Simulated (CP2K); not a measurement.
Band structure of TlCuO₂ (P1, 8 atoms in the cell).

```xyz
8
Lattice="5.6751 0.0000 0.0000 0.0000 5.4856 0.0000 -2.7804 0.0000 5.1583" Properties=species:S:1:pos:R:3 pbc="T T T"
Tl     1.5623     4.1005     4.4464
Tl     1.3464     1.3819     0.6746
Cu     4.2230     1.3418     2.5669
Cu    -1.3479     4.1477     2.6011
O      4.8283     0.0046     1.4726
O     -1.9719     5.4816     3.6630
O     -1.9793     2.7548     3.6844
O      4.9177     2.7297     1.5241
```

Computed with LDA (Pade form), GPW, DZVP-MOLOPT-SR-GTH basis, GTH-PADE potentials (GTH_POTENTIALS) in CP2K 2026.2.

Settings: CUTOFF = 600 Ry; REL_CUTOFF = 50 Ry; SMEAR/METHOD = GAUSSIAN; SIGMA = 0.136 eV; KPOINTS/SCHEME = MONKHORST-PACK 4 3 3; GAMMA_CENTERED = T; XC_FUNCTIONAL = PADE; Tl/BASIS_SET = DZVP-MOLOPT-SR-GTH-q13; Tl/POTENTIAL = GTH-PADE-q13; Cu/BASIS_SET = DZVP-MOLOPT-SR-GTH-q11; Cu/POTENTIAL = GTH-PADE-q11; O/BASIS_SET = DZVP-MOLOPT-SR-GTH-q6; O/POTENTIAL = GTH-PADE-q6; METHOD = GPW.

The starting cell comes from a database of computed structures (which also holds hypothetical and non-ambient phases and stackings), without a prior relaxation at this level. Its atoms were displaced at random from the sites of space group no. 11. Spin-orbit coupling is off. Values carry the incompleteness of an atom-centred basis.

Task: Predict the gap along the standard path and the places of the band edges.

Result: The gap along the path is 0.37 eV, from C to a point between C and E; the smallest direct gap on it is 0.54 eV. Another conduction valley lies within 0.1 eV, so the order of the valleys is not sure.

Levels in eV from the top of the valence band on the SCF mesh, bands 33 to 37:
```json
[
 {"point": "Γ", "33": "-1.28", "34": "-1.22", "35": "-0.82", "36": "-0.55", "37": "1.15"},
 {"point": "Y", "33": "-1.60", "34": "-0.95", "35": "-0.36", "36": "0.06", "37": "0.60"},
 {"point": "H", "33": "-1.55", "34": "-0.82", "35": "-0.44", "36": "-0.02", "37": "0.76"},
 {"point": "C", "33": "-1.64", "34": "-0.77", "35": "-0.35", "36": "0.08", "37": "0.62"},
 {"point": "E", "33": "-1.47", "34": "-1.46", "35": "-0.67", "36": "-0.64", "37": "0.48"},
 {"point": "M1", "33": "-1.29", "34": "-1.23", "35": "-0.61", "36": "-0.58", "37": "0.52"},
 {"point": "A", "33": "-0.92", "34": "-0.87", "35": "-0.34", "36": "-0.33", "37": "0.54"},
 {"point": "X", "33": "-1.15", "34": "-1.00", "35": "-0.73", "36": "-0.65", "37": "1.15"},
 {"point": "D", "33": "-1.46", "34": "-1.40", "35": "-0.73", "36": "-0.69", "37": "0.52"}
]
```

Higher empty bands are left out: an atom-centred basis made for the valence describes them poorly.
